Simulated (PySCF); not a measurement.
This singlet lies 1.33 eV below the relaxed triplet at the level B3LYP-D3(BJ)/def2-TZVP (PySCF).

B3LYP has the VWN-RPA correlation part, as in Gaussian. 

Calculation: B3LYP-D3(BJ)/def2-TZVP run with PySCF.

```python
import json, numpy as np
from pyscf import gto, dft
from fastk import lowrank_exchange
atoms = """
C      2.221657     0.227469    -0.076374
C      0.888790     0.259344    -0.176665
Ge    -0.202847    -0.926193     0.982287
C     -1.990092    -0.327225     0.280093
H      2.877893     0.849493    -0.679614
H      2.717578    -0.434986     0.628118
H      0.442489     0.942240    -0.898510
H     -2.035160    -0.508144    -0.798871
H     -2.825251    -0.834721     0.760962
H     -2.095056     0.752720     0.426947
"""
def scf(charge, spin, dm0=None):
    mol = gto.M(atom=atoms, basis='def2-tzvp', ecp={}, charge=charge, spin=spin, verbose=4, max_memory=1680)
    mf = dft.KS(mol, xc='b3lyp').density_fit(auxbasis="def2-universal-jkfit")
    mf.disp = 'd3bj'
    mf.grids.level = 3
    mf.conv_tol = 1e-8
    mf.max_cycle = 60
    mf.kernel(dm0)
    if not mf.converged:
        mf = mf.newton().run(mf.mo_coeff, mf.mo_occ).undo_soscf()
    return mf
mf = scf(0, 0)
lowrank_exchange(mf)  # same exchange matrices as the stock routine, built faster for response steps
e, occ = np.ravel(mf.mo_energy), np.ravel(mf.mo_occ)
ev = 27.211386245988
occupied, empty = np.sort(e[occ > 0]) * ev, np.sort(e[occ == 0]) * ev
print("highest occupied levels (eV):", np.round(occupied[-6:], 3))
print("lowest empty levels (eV):", np.round(empty[:6], 3))
res = dict(converged=bool(mf.converged), energy=mf.e_tot, dispersion=float(mf.get_dispersion()) if mf.do_disp() else 0.0, nlc=bool(mf.do_nlc()), nao=mf.mol.nao, cycles=mf.cycles,
           occupied=occupied[-8:].tolist(), empty=empty[:8].tolist(), dipole=mf.dip_moment().tolist(), s2=float(mf.spin_square()[0]),
           mulliken=mf.mulliken_pop(verbose=3)[1].tolist(), meta_lowdin=mf.mulliken_meta(verbose=3)[1].tolist())
mf.grids = dft.gen_grid.Grids(mf.mol).set(level=1).build()  # coarser grid for the response steps
res["stable_to_uks"] = bool(mf.stability(internal=False, external=True, return_status=True)[3])
json.dump(res, open("result.json", "w"))
```

Output (fastk is a local helper that only speeds up exchange builds; the second block of atomic charges is the meta-Löwdin one):

```
nuclear repulsion = 229.656100510432
number of shells = 73
number of NR pGTOs = 286
number of NR cGTOs = 177
basis = def2-tzvp
ecp = {}

******** <class 'pyscf.df.df_jk.DFRKS'> ********
method = DFRKS
initial guess = minao
damping factor = 0
level_shift factor = 0
DIIS = <class 'pyscf.scf.diis.CDIIS'>
diis_start_cycle = 1
diis_space = 8
diis_damp = 0
SCF conv_tol = 1e-08
SCF conv_tol_grad = None
SCF max_cycles = 60
direct_scf = False
XC library pyscf.dft.libxc version 7.1.2
    S. Lehtola, C. Steigemann, M. J. T. Oliveira, and M. A. L. Marques,  SoftwareX 7, 1–5 (2018)
XC functionals = b3lyp
    P. J. Stephens, F. J. Devlin, C. F. Chabalowski, and M. J. Frisch,  J. Phys. Chem. 98, 11623 (1994)
radial grids:
    Treutler-Ahlrichs [JCP 102, 346 (1995); DOI:10.1063/1.469408] (M4) radial grids

becke partition: Becke, JCP 88, 2547 (1988); DOI:10.1063/1.454033
grids dens level: 3
symmetrized grids: False
small_rho_cutoff = 0
Initial guess from minao.
tot grids = 121848
******** <class 'pyscf.df.df.DF'> ********
auxbasis = def2-universal-jkfit
Calc dispersion correction with DFTD3.
Parameters: xc=b3lyp, version=d3bj, atm=False
init E= -2194.40312249689
  HOMO = -0.233087934707832  LUMO = -0.130798619490733  gap/eV = 2.78343
cycle= 1 E= -2194.88930267278  delta_E= -0.486  |g|= 0.824  |ddm|= 2.37
  HOMO = -0.202745932430978  LUMO = -0.0948070141140676  gap/eV = 2.93717
cycle= 2 E= -2194.77763509485  delta_E= 0.112  |g|= 1.11  |ddm|= 1.21
  HOMO = -0.212275690585269  LUMO = -0.0906039611453053  gap/eV = 3.31086
cycle= 3 E= -2194.98651347765  delta_E= -0.209  |g|= 0.072  |ddm|= 0.761
  HOMO = -0.220659561490574  LUMO = -0.0950694742945579  gap/eV = 3.41748
cycle= 4 E= -2194.98795626091  delta_E= -0.00144  |g|= 0.0346  |ddm|= 0.112
  HOMO = -0.221727776197646  LUMO = -0.0953957443343114  gap/eV = 3.43767
cycle= 5 E= -2194.98820721099  delta_E= -0.000251  |g|= 0.0153  |ddm|= 0.0325
  HOMO = -0.22045504206476  LUMO = -0.0945163149354684  gap/eV = 3.42697
cycle= 6 E= -2194.98827125438  delta_E= -6.4e-05  |g|= 0.00276  |ddm|= 0.0138
  HOMO = -0.220318020251199  LUMO = -0.0943632622388506  gap/eV = 3.42740
cycle= 7 E= -2194.98827288995  delta_E= -1.64e-06  |g|= 0.000833  |ddm|= 0.0024
  HOMO = -0.220299340207994  LUMO = -0.0943914083841904  gap/eV = 3.42613
cycle= 8 E= -2194.98827308376  delta_E= -1.94e-07  |g|= 0.000245  |ddm|= 0.000911
  HOMO = -0.22033137254887  LUMO = -0.0944094510894651  gap/eV = 3.42651
cycle= 9 E= -2194.98827309773  delta_E= -1.4e-08  |g|= 7.84e-05  |ddm|= 0.000269
  HOMO = -0.220327535459514  LUMO = -0.0944051876745995  gap/eV = 3.42652
cycle= 10 E= -2194.98827309915  delta_E= -1.42e-09  |g|= 9.32e-06  |ddm|= 7.33e-05
  HOMO = -0.220329260136054  LUMO = -0.0944061020084632  gap/eV = 3.42654
Extra cycle  E= -2194.98827309911  delta_E= 4.05e-11  |g|= 1.26e-05  |ddm|= 2.14e-05
converged SCF energy = -2194.98827309911
highest occupied levels (eV): [-11.035 -10.852 -10.507  -7.93   -7.79   -5.995]
lowest empty levels (eV): [-2.569  0.03   0.749  1.496  2.126  2.474]
Calc dispersion correction with DFTD3.
Parameters: xc=b3lyp, version=d3bj, atm=False
Dipole moment(X, Y, Z, Debye):  0.23764,  0.59880, -0.60026
 ** Mulliken atomic charges  **
charge of    0C =     -0.18931
charge of    1C =     -0.27672
charge of    2Ge =      0.28227
charge of    3C =     -0.52274
charge of    4H =      0.11574
charge of    5H =      0.10971
charge of    6H =      0.10903
charge of    7H =      0.12255
charge of    8H =      0.12688
charge of    9H =      0.12258
 ** Mulliken atomic charges  **
charge of    0C =     -0.19026
charge of    1C =     -0.30833
charge of    2Ge =      0.36627
charge of    3C =     -0.55179
charge of    4H =      0.11617
charge of    5H =      0.11358
charge of    6H =      0.10460
charge of    7H =      0.11764
charge of    8H =      0.11453
charge of    9H =      0.11758
tot grids = 37792
rhf_real2complex: lowest eigs of H = [0.07512199 0.14169777 0.15572344]
<class 'pyscf.df.df_jk.DFRKS'> wavefunction is stable in the real -> complex stability analysis
rhf_external: lowest eigs of H = [0.03829095 0.09239662 0.1255808 ]
<class 'pyscf.df.df_jk.DFRKS'> wavefunction is stable in the RHF/RKS -> UHF/UKS stability analysis
```

Cost: about 80 core-seconds (a rough figure).
